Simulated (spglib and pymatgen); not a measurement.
Tb₄HfAl₁₅: a form to analyse

A powder of Tb₄HfAl₁₅ is trigonal.

Simulated powder pattern, Co Kα, λ = 1.79026 Å (kinematic, ideal powder, no thermal factors, no anomalous dispersion; the 18 strongest lines at most, above 1 %, up to 2θ = 90°):

```csv
2θ (°),I/Imax (%)
20.49,27
22.80,55
24.39,34
28.22,80
30.39,73
34.42,100
35.10,23
41.68,47
42.63,28
43.77,55
45.08,69
46.56,74
49.98,22
51.89,22
56.83,50
59.17,20
72.56,39
88.75,47
```

Question: Assign Miller indices and find the cell.

Answer: Centring R, a = 6.051 Å, b = 6.051 Å, c = 36.024 Å, α = 90.00°, β = 90.00°, γ = 120.00°. Lines: 20.49° (0 1 -1 2), 22.80° (1 0 -1 4), 24.39° (0 1 -1 5), 28.22° (1 0 -1 7), 30.39° (0 1 -1 8), 34.42° (1 1 -2 0), 35.10° (1 0 -1 10), 41.68° (0 2 -2 4), 42.63° (2 0 -2 5), 43.77° (0 0 0 15), 45.08° (0 2 -2 7), 46.56° (2 0 -2 8), 49.98° (0 2 -2 10), 51.89° (2 0 -2 11), 56.83° (1 1 -2 15), 59.17° (1 2 -3 8), 72.56° (2 2 -4 0), 88.75° (2 2 -4 15). The structure behind the pattern has space group R-3m, hexagonal axes (No. 166); the lines alone need not fix it.

Coordinates from mp-1105883 of the Materials Project (computed, not measured). Analysis: spglib and pymatgen, 0.01 Å.
